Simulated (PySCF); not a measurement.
Gas-phase reaction: 2 Sb(CH3)3 = 2 SbH3 + 3 C2H2 (acetylene) + 3 H2

Energies from PySCF, thermal terms from the rigid-rotor harmonic-oscillator model, ideal gas at 1 bar. † marks an energy on the PBE0/def2-TZVP geometry and frequencies; other levels use their own. MP2 freezes the core. All species are closed-shell singlets. B3LYP is the form with VWN-RPA correlation. Sb: scalar-relativistic def2 core potential, no spin-orbit coupling. MP2 isn't extrapolated to the basis-set limit; its ΔH°(298 K) is 898.3 kJ in def2-SVP and 952.5 kJ in def2-TZVPP. The harmonic model lacks anharmonicity and excited electronic states, which grow with temperature; levels with a mode under 35 cm⁻¹ are left out. Soft modes under 120 cm⁻¹ make the harmonic entropy rough for Sb(CH3)3.

ΔH° and ΔS° at 298 K: B3LYP/def2-TZVP† 847 kJ, 742 J/K; HF/def2-TZVP† 813 kJ, 742 J/K; M06-2X/def2-TZVP† 944 kJ, 742 J/K; MP2/def2-SVP† 898 kJ, 742 J/K; PBE/def2-SVP 965 kJ, 738 J/K.

Problem. With the heat capacities included, give log10 K (1 bar) at 500, 1200, 1400, 1800, 2000 K from B3LYP/def2-TZVP†, HF/def2-TZVP†, M06-2X/def2-TZVP†, MP2/def2-SVP†, PBE/def2-SVP.

Solution. 
```json
[
 {"T (K)": "500", "B3LYP/def2-TZVP†": "-49.5", "HF/def2-TZVP†": "-45.9", "M06-2X/def2-TZVP†": "-59.5", "MP2/def2-SVP†": "-54.8", "PBE/def2-SVP": "-62.0"},
 {"T (K)": "1200", "B3LYP/def2-TZVP†": "2.9", "HF/def2-TZVP†": "4.3", "M06-2X/def2-TZVP†": "-1.3", "MP2/def2-SVP†": "0.6", "PBE/def2-SVP": "-2.6"},
 {"T (K)": "1400", "B3LYP/def2-TZVP†": "8.1", "HF/def2-TZVP†": "9.4", "M06-2X/def2-TZVP†": "4.5", "MP2/def2-SVP†": "6.2", "PBE/def2-SVP": "3.3"},
 {"T (K)": "1800", "B3LYP/def2-TZVP†": "15.1", "HF/def2-TZVP†": "16.1", "M06-2X/def2-TZVP†": "12.3", "MP2/def2-SVP†": "13.6", "PBE/def2-SVP": "11.2"},
 {"T (K)": "2000", "B3LYP/def2-TZVP†": "17.4", "HF/def2-TZVP†": "18.3", "M06-2X/def2-TZVP†": "14.9", "MP2/def2-SVP†": "16.1", "PBE/def2-SVP": "13.9"}
]
```
